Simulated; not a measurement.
# Pt(111) / 1 layer Ag(111) / Pt(111): resistance against film thickness, part 2 of 3

How does the resistance across the layers grow with the film in Pt(111) / 1 layer Ag(111) / Pt(111)?

unnamed code; plane-wave DFT, LDA, PAW files; ballistic transport by layer matching (Landauer), zero bias.

So far. Step 2 (With 1 layer): The lead's potential steps by 3.7 meV from period to period, small in itself. The program estimates the junction's conductance to 3 % from the k-mesh, 2.4 % from the leads' distance from neutral and 2.3 % from their steps.

## Step 3: With 3 layers, k-mesh 15×15×1, film layers 3

The stack now holds 3 film layers; the k-mesh follows the cell, and the energies span -0.27 to 0.27 eV.

System of this step: Pt(111) / 3 layers Ag(111) / Pt(111). The cell holds 11 atoms: 8 Pt and 3 Ag. Its edges and angles: a = 2.773 Å, b = 2.773 Å, c = 25.847 Å, α = 86.9°, β = 93.1°, γ = 120.0°. It derives from Pt and Ag. Regions: lead, 8 atoms (8 Pt); films, 3 atoms (3 Ag). The structure is stacked along c, and the current runs across the ab planes.

Input file input.yaml:

```yaml
crystal:
  lattice:
    - [2.7731313745, 0.0, 0.0]
    - [-1.3865656872, 2.4016022183, 0.0]
    - [-1.3865656872, 0.8005340728, 25.7973326248]
  atoms:
    - { symbol: Pt, position: [0.0146284651, 0.9853715349, 0.0438853954] }
    - { symbol: Pt, position: [0.3772187287, 0.6227812713, 0.1316561862] }
    - { symbol: Pt, position: [0.7398089924, 0.2601910076, 0.2194269771] }
    - { symbol: Pt, position: [0.102399256, 0.897600744, 0.3071977679] }
    - { symbol: Ag, position: [0.4669073696, 0.5330926304, 0.4007221089] }
    - { symbol: Ag, position: [0.8333333333, 0.1666666667, 0.5] }
    - { symbol: Ag, position: [0.199759297, 0.800240703, 0.5992778911] }
    - { symbol: Pt, position: [0.5642674107, 0.4357325893, 0.6928022321] }
    - { symbol: Pt, position: [0.9268576743, 0.0731423257, 0.7805730229] }
    - { symbol: Pt, position: [0.2894479379, 0.7105520621, 0.8683438138] }
    - { symbol: Pt, position: [0.6520382015, 0.3479617985, 0.9561146046] }
kpoints:
  mp_grid: { grid: [15, 15, 1] }
hamiltonian:
  xc: lda
scf:
  occupations: { method: fermi_dirac, width: 0.1 }
output:
  transmission:
    leads: [[0, 1]]
    kmesh: [30, 30]
    e_range: [-0.27, 0.27]
    de: 0.036
  write_potential: true
  write_density: true
  volumetric_format: npy
```

Run with:

```
$ dft run input.yaml --threads 4 --pin off --max-ram 8192MiB --backend cpu --events-out ev --progress --plain --runs-dir out
```

Numbers of over 12 decimals in the logs are rounded to 6 here.

Log:

```text
[...]
--- Transmission ---
  basis      : 61 plane waves across, 43 finite elements along
  points     : 241, standing for a mesh of 30 x 30
[...]
filled         : 18.2 meV over the level at which it is neutral
    channels       : 1.678889e0 a spin
[...]
slowest decay  : 0.0528 /Å at (0.3667, 0.2667)
  junction   : crystal 0 to crystal 0, 0.70 to 24.23 Å
    transmission   : 4.873927e-1 a spin
[...]
resistance     : 1.2658e-3 Ω µm² beyond half of each lead's own
[key lines of the parts left out:]
SCF converged after 9 iterations
Free energy (F): -120334.365912 eV
Fermi energy:    21.151056 eV
```

Run time: 2.2 min. Hardware: 4 threads of Arm Neoverse V2, shared host; peak memory 1.2 GiB.

This step gave:

* free energy: -120334.3659 eV
* energy at zero smearing: -120334.1448 eV
* Fermi energy: 21.15 eV
* step of the lead's potential: 4.7 meV
* ballistic conductance of the lead: 2.02e15 S/m²
* estimated errors of the lead's conductance: 0, 2.8, 2.8 % (band edges, k-mesh, distance from neutral)
* lead conductance per cell: 1.732 G₀
* conductance of the junction: 5.68e14 S/m²
* junction conductance per cell: 0.4878 G₀
* estimated errors of the junction's conductance: 0.1, 0.6, 4.6, 38.9, 0.2 % (energy step, band edges, k-mesh, leads' steps, distance from neutral)
* area resistance that the stack adds (contact term taken off, spin by spin): 1.266 fΩ m²

Per spin. Table of transmission, zone mean by energy, zero at the Fermi level:

| energy (eV) | transmission, zone mean |
| --- | --- |
| -0.270 | 0.496 |
| -0.234 | 0.513 |
| -0.198 | 0.510 |
| -0.162 | 0.505 |
| -0.126 | 0.505 |
| -0.090 | 0.488 |
| -0.054 | 0.489 |
| -0.018 | 0.492 |
| 0.018 | 0.487 |
| 0.054 | 0.483 |
| 0.090 | 0.489 |
| 0.126 | 0.512 |
| 0.162 | 0.505 |
| 0.198 | 0.481 |
| 0.234 | 0.467 |
| 0.270 | 0.464 |

The conductance of the junction is 5.7e14 S/m², 20 % under the 7.1e14 S/m² of the last finished run. The estimate from the leads' steps, 39 %, is larger still.

## Step 4: With 5 layers, k-mesh 15×15×1, film layers 5

The stack now holds 5 film layers; the k-mesh follows the cell, and the energies span -0.27 to 0.27 eV.

System of this step: Pt(111) / 5 layers Ag(111) / Pt(111). The cell holds 13 atoms: 8 Pt and 5 Ag. Cell: a = 2.773 Å, b = 2.773 Å, c = 30.961 Å, α = 92.6°, β = 87.4°, γ = 120.0°. It derives from Pt and Ag. Regions: lead, 8 atoms (8 Pt); films, 5 atoms (5 Ag). The structure is stacked along c, and the current runs across the ab planes.

input.yaml, the sections that differ from step 3:

```yaml
crystal:
  lattice:
    - [2.7731313745, 0.0, 0.0]
    - [-1.3865656872, 2.4016022183, 0.0]
    - [1.3865656872, -0.8005340728, 30.9195421842]
  atoms:
    - { symbol: Pt, position: [0.9877949234, 0.0122050766, 0.0366152298] }
    - { symbol: Pt, position: [0.2967181035, 0.7032818965, 0.1098456894] }
    - { symbol: Pt, position: [0.6056412836, 0.3943587164, 0.1830761491] }
    - { symbol: Pt, position: [0.9145644638, 0.0854355362, 0.2563066087] }
    - { symbol: Ag, position: [0.2218875097, 0.7781124903, 0.3343374708] }
    - { symbol: Ag, position: [0.5276104215, 0.4723895785, 0.4171687354] }
    - { symbol: Ag, position: [0.8333333333, 0.1666666667, 0.5] }
    - { symbol: Ag, position: [0.1390562451, 0.8609437549, 0.5828312646] }
    - { symbol: Ag, position: [0.4447791569, 0.5552208431, 0.6656625292] }
    - { symbol: Pt, position: [0.7521022029, 0.2478977971, 0.7436933913] }
    - { symbol: Pt, position: [0.061025383, 0.938974617, 0.8169238509] }
    - { symbol: Pt, position: [0.3699485631, 0.6300514369, 0.8901543106] }
    - { symbol: Pt, position: [0.6788717433, 0.3211282567, 0.9633847702] }
# kpoints, hamiltonian, scf, output: as in step 3
```

Log:

```text
[...]
Crystal: 13 atoms, lattice volume = 205.923 Å³
Basis set: ecut = 420 eV, 4069 PW (Γ)
Bands: 144, of which v1, the nominal top of the filled ones, is band 120 counted from 1 (119 counted from 0)
Symmetry: 4 space group operations
k-points: 64 of 225
[...]
--- Transmission ---
  basis      : 61 plane waves across, 49 finite elements along
  points     : 241, standing for a mesh of 30 x 30
[...]
filled         : 18.1 meV over the level at which it is neutral
    channels       : 1.678889e0 a spin
[...]
slowest decay  : 0.0526 /Å at (0.3667, 0.2667)
  junction   : crystal 0 to crystal 0, 0.70 to 29.35 Å
    transmission   : 4.542048e-1 a spin
[...]
resistance     : 1.3845e-3 Ω µm² beyond half of each lead's own
[key lines of the parts left out:]
SCF converged after 10 iterations
Free energy (F): -135250.535772 eV
Fermi energy:    20.455596 eV
```

It took 3.4 min on 4 threads; peak memory 1.6 GiB.

This step gave:

```
free energy                                                                : -135250.5358 eV
energy at zero smearing                                                    : -135250.3090 eV
Fermi energy                                                               : 20.46 eV
step of the lead's potential                                               : 3.7 meV
lead conductance per cell                                                  : 1.733 G₀
conductance of the junction                                                : 5.32e14 S/m²
junction conductance per cell                                              : 0.4571 G₀
estimated errors of the junction's conductance                             : 0.5, 0.2, 4, 2.4, 0.7 % (energy step, band edges, k-mesh, leads' steps, distance from neutral)
area resistance that the stack adds (contact term taken off, spin by spin) : 1.385 fΩ m²
```

Per spin. Table of transmission, zone mean by energy, zero at the Fermi level:

| energy (eV) | transmission, zone mean |
| --- | --- |
| -0.270 | 0.492 |
| -0.234 | 0.503 |
| -0.198 | 0.500 |
| -0.162 | 0.494 |
| -0.126 | 0.488 |
| -0.090 | 0.468 |
| -0.054 | 0.458 |
| -0.018 | 0.466 |
| 0.018 | 0.454 |
| 0.054 | 0.442 |
| 0.090 | 0.439 |
| 0.126 | 0.444 |
| 0.162 | 0.470 |
| 0.198 | 0.512 |
| 0.234 | 0.469 |
| 0.270 | 0.464 |

The conductance of the junction is 5.3e14 S/m², 6.3 % under the 5.7e14 S/m² of the last finished run, no more than the error estimates, leads' steps apart, of 4.6 and 4 % together.

## Step 5: With 7 layers, k-mesh 15×15×1, film layers 7

The stack now holds 7 film layers; the k-mesh follows the cell, and the energies span -0.27 to 0.27 eV.

System of this step: Pt(111) / 7 layers Ag(111) / Pt(111). The cell holds 15 atoms: 8 Pt and 7 Ag. Cell: a = 2.773 Å, b = 2.773 Å, c = 36.042 Å, α = 90.0°, β = 90.0°, γ = 120.0°. It derives from Pt and Ag. Regions: lead, 8 atoms (8 Pt); films, 7 atoms (7 Ag). The structure is stacked along c, and the current runs across the ab planes.

input.yaml, the sections that differ from step 4:

```yaml
crystal:
  lattice:
    - [2.7731313745, 0.0, 0.0]
    - [-1.3865656872, 2.4016022183, 0.0]
    - [0.0, 0.0, 36.0417517436]
  atoms:
    - { symbol: Pt, position: [0.0, 0.0, 0.0314115183] }
    - { symbol: Pt, position: [0.3333333333, 0.6666666667, 0.0942345548] }
    - { symbol: Pt, position: [0.6666666667, 0.3333333333, 0.1570575913] }
    - { symbol: Pt, position: [0.0, 0.0, 0.2198806278] }
    - { symbol: Ag, position: [0.3333333333, 0.6666666667, 0.2868218395] }
    - { symbol: Ag, position: [0.6666666667, 0.3333333333, 0.3578812263] }
    - { symbol: Ag, position: [0.0, 0.0, 0.4289406132] }
    - { symbol: Ag, position: [0.3333333333, 0.6666666667, 0.5] }
    - { symbol: Ag, position: [0.6666666667, 0.3333333333, 0.5710593868] }
    - { symbol: Ag, position: [0.0, 0.0, 0.6421187737] }
    - { symbol: Ag, position: [0.3333333333, 0.6666666667, 0.7131781605] }
    - { symbol: Pt, position: [0.6666666667, 0.3333333333, 0.7801193722] }
    - { symbol: Pt, position: [0.0, 0.0, 0.8429424087] }
    - { symbol: Pt, position: [0.3333333333, 0.6666666667, 0.9057654452] }
    - { symbol: Pt, position: [0.6666666667, 0.3333333333, 0.9685884817] }
# kpoints, hamiltonian, scf, output: as in step 4
```

Log:

```text
[...]
Crystal: 15 atoms, lattice volume = 240.037 Å³
Basis set: ecut = 420 eV, 4741 PW (Γ)
Bands: 167, of which v1, the nominal top of the filled ones, is band 139 counted from 1 (138 counted from 0)
Symmetry: 12 space group operations
[...]
k-points: 27 of 225
[...]
--- Transmission ---
  basis      : 61 plane waves across, 56 finite elements along
  points     : 91, standing for a mesh of 30 x 30
[...]
filled         : 17.8 meV over the level at which it is neutral
    channels       : 1.678889e0 a spin
[...]
slowest decay  : 0.0527 /Å at (0.3667, 0.2667)
  junction   : crystal 0 to crystal 0, 0.70 to 34.48 Å
    transmission   : 4.401888e-1 a spin
[...]
resistance     : 1.4438e-3 Ω µm² beyond half of each lead's own
[key lines of the parts left out:]
SCF converged after 12 iterations
Free energy (F): -150166.706462 eV
Fermi energy:    19.951251 eV
```

The job ended after 73 s (4 threads; peak memory 1.4 GiB; 4.1 min of CPU time).

This step gave:

- free energy: -150166.7065 eV
- energy at zero smearing: -150166.4717 eV
- Fermi energy: 19.95 eV
- step of the lead's potential: 4.3 meV
- estimated errors of the lead's conductance: 0, 2.8, 2.7 % (band edges, k-mesh, distance from neutral)
- conductance of the junction: 5.16e14 S/m²
- junction conductance per cell: 0.4432 G₀
- estimated errors of the junction's conductance: 0.4, 0.2, 4, 2.1, 1.1 % (energy step, band edges, k-mesh, leads' steps, distance from neutral)
- area resistance that the stack adds (contact term taken off, spin by spin): 1.444 fΩ m²

Per spin. The transmission, zone mean by energy, zero at the Fermi level:

| energy (eV) | transmission, zone mean |
| --- | --- |
| -0.270 | 0.533 |
| -0.234 | 0.533 |
| -0.198 | 0.515 |
| -0.162 | 0.510 |
| -0.126 | 0.498 |
| -0.090 | 0.479 |
| -0.054 | 0.451 |
| -0.018 | 0.444 |
| 0.018 | 0.440 |
| 0.054 | 0.430 |
| 0.090 | 0.449 |
| 0.126 | 0.433 |
| 0.162 | 0.454 |
| 0.198 | 0.458 |
| 0.234 | 0.483 |
| 0.270 | 0.479 |

The conductance of the junction is 5.2e14 S/m², 3.0 % under the 5.3e14 S/m² of the last finished run, within the error estimates, leads' steps apart, of 4 and 4 %.

## Step 6: With 9 layers, k-mesh 15×15×1, film layers 9

The stack now holds 9 film layers; the k-mesh follows the cell, and the energies span -0.27 to 0.27 eV.

System of this step: Pt(111) / 9 layers Ag(111) / Pt(111). The cell holds 17 atoms: 8 Pt and 9 Ag. Cell: a = 2.773 Å, b = 2.773 Å, c = 41.195 Å, α = 88.1°, β = 91.9°, γ = 120.0°. It derives from Pt and Ag. Regions: lead, 8 atoms (8 Pt); films, 9 atoms (9 Ag). The structure is stacked along c, and the current runs across the ab planes.

Input file input.yaml:

```yaml
crystal:
  lattice:
    - [2.7731313745, 0.0, 0.0]
    - [-1.3865656872, 2.4016022183, 0.0]
    - [-1.3865656872, 0.8005340728, 41.163961303]
  atoms:
    - { symbol: Pt, position: [0.0091676158, 0.9908323842, 0.0275028473] }
    - { symbol: Pt, position: [0.3608361807, 0.6391638193, 0.082508542] }
    - { symbol: Pt, position: [0.7125047455, 0.2874952545, 0.1375142366] }
    - { symbol: Pt, position: [0.0641733104, 0.9358266896, 0.1925199312] }
    - { symbol: Ag, position: [0.4170437862, 0.5829562138, 0.2511313587] }
    - { symbol: Ag, position: [0.771116173, 0.228883827, 0.313348519] }
    - { symbol: Ag, position: [0.1251885598, 0.8748114402, 0.3755656794] }
    - { symbol: Ag, position: [0.4792609466, 0.5207390534, 0.4377828397] }
    - { symbol: Ag, position: [0.8333333333, 0.1666666667, 0.5] }
    - { symbol: Ag, position: [0.1874057201, 0.8125942799, 0.5622171603] }
    - { symbol: Ag, position: [0.5414781069, 0.4585218931, 0.6244343206] }
    - { symbol: Ag, position: [0.8955504937, 0.1044495063, 0.686651481] }
    - { symbol: Ag, position: [0.2496228804, 0.7503771196, 0.7488686413] }
    - { symbol: Pt, position: [0.6024933563, 0.3975066437, 0.8074800688] }
    - { symbol: Pt, position: [0.9541619211, 0.0458380789, 0.8624857634] }
    - { symbol: Pt, position: [0.305830486, 0.694169514, 0.917491458] }
    - { symbol: Pt, position: [0.6574990509, 0.3425009491, 0.9724971527] }
kpoints:
  mp_grid: { grid: [15, 15, 1] }
hamiltonian:
  xc: lda
scf:
  occupations: { method: fermi_dirac, width: 0.1 }
output:
  transmission:
    leads: [[0, 1]]
    kmesh: [30, 30]
    e_range: [-0.27, 0.27]
    de: 0.036
  write_potential: true
  write_density: true
  volumetric_format: npy
```

Log:

```text
[...]
Crystal: 17 atoms, lattice volume = 274.150 Å³
Basis set: ecut = 420 eV, 5393 PW (Γ)
Bands: 189, of which v1, the nominal top of the filled ones, is band 158 counted from 1 (157 counted from 0)
Symmetry: 4 space group operations
k-points: 64 of 225
[...]
--- Transmission ---
  basis      : 61 plane waves across, 62 finite elements along
  points     : 241, standing for a mesh of 30 x 30
[...]
filled         : 18.0 meV over the level at which it is neutral
    channels       : 1.678889e0 a spin
[...]
slowest decay  : 0.0527 /Å at (0.3667, 0.2667)
  junction   : crystal 0 to crystal 0, 0.70 to 39.60 Å
    transmission   : 4.357189e-1 a spin
[...]
resistance     : 1.4298e-3 Ω µm² beyond half of each lead's own
[key lines of the parts left out:]
SCF converged after 12 iterations
Free energy (F): -165082.873935 eV
Fermi energy:    19.575035 eV
```

Run time: 4.6 min. Hardware: 4 threads; peak memory 2.6 GiB.

This step gave:

```
free energy                                                                : -165082.8739 eV
energy at zero smearing                                                    : -165082.6323 eV
Fermi energy                                                               : 19.58 eV
step of the lead's potential                                               : 4 meV
estimated errors of the lead's conductance                                 : 0, 2.8, 2.8 % (band edges, k-mesh, distance from neutral)
conductance of the junction                                                : 5.19e14 S/m²
junction conductance per cell                                              : 0.4463 G₀
estimated errors of the junction's conductance                             : 0.3, 0.3, 5.3, 3.4, 1.2 % (energy step, band edges, k-mesh, leads' steps, distance from neutral)
area resistance that the stack adds (contact term taken off, spin by spin) : 1.430 fΩ m²
```

Per spin. The transmission, zone mean by energy, zero at the Fermi level:

| energy (eV) | transmission, zone mean |
| --- | --- |
| -0.270 | 0.510 |
| -0.234 | 0.525 |
| -0.198 | 0.524 |
| -0.162 | 0.538 |
| -0.126 | 0.518 |
| -0.090 | 0.488 |
| -0.054 | 0.462 |
| -0.018 | 0.445 |
| 0.018 | 0.436 |
| 0.054 | 0.433 |
| 0.090 | 0.429 |
| 0.126 | 0.453 |
| 0.162 | 0.454 |
| 0.198 | 0.484 |
| 0.234 | 0.493 |
| 0.270 | 0.474 |

The conductance of the junction is 5.2e14 S/m², 0.72 % over the 5.2e14 S/m² of the last finished run, within the error estimates, leads' steps apart, of 4 and 5.3 %.

(Part 2 of 3 ends here.)

[Logs are printed without paths, hosts, clocks, repeated set-up lines and the standing remarks that a program may print on its own settings, such as how far it seeks lower states.]

[Hosts, paths, dates, database ids (printed as entryN), source tags and the programs' standing remarks are cut or masked in the printed files.]
